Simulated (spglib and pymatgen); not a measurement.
A powder of Hf$_{6}$Be$_{15}$Pd$_{8}$ is cubic.

Simulated powder pattern, Cu Kα1, λ = 1.54056 Å (kinematic, ideal powder, no thermal factors, no anomalous dispersion; the 18 strongest lines at most, above 1 %, up to 2θ = 90°):

```
2θ (°)  I/Imax (%)
------  ----------
15.60           41
22.13           11
26.01           18
27.19           70
34.41          100
38.83           29
41.29           96
45.15           88
48.05           13
57.98           16
58.60           12
62.83           17
65.76           10
67.48           33
70.31           22
71.99           22
84.94           17
89.17           22
```

Question: Assign Miller indices and find the cell.

Answer: With 1/d² = (h² + k² + l²)/a², the values of sin²θ stand in the ratios 4 : 8 : 11 : 12 : 19 : 24 : 27 : 32 : 36 : 51 : 52 : 59 : 64 : 67 : 72 : 75 : 99 : 107. Centring F, a = 11.3510 Å, b = 11.3510 Å, c = 11.3510 Å, α = 90.00°, β = 90.00°, γ = 90.00°. Lines: 15.60° (200), 22.13° (220), 26.01° (311), 27.19° (222), 34.41° (331), 38.83° (422), 41.29° (511)+(333), 45.15° (440), 48.05° (600)+(442), 57.98° (551)+(711), 58.60° (640), 62.83° (553)+(731), 65.76° (800), 67.48° (733), 70.31° (822)+(660), 71.99° (555)+(751), 84.94° (933)+(771), 89.17° (951)+(773). The structure behind the pattern has space group Fm-3m (No. 225); the lines alone need not fix it.

The structure is the DFT-relaxed one (GGA, GGA+U or r2SCAN) of Materials Project entry mp-1212443. (spglib and pymatgen; tolerance 0.01 Å.)
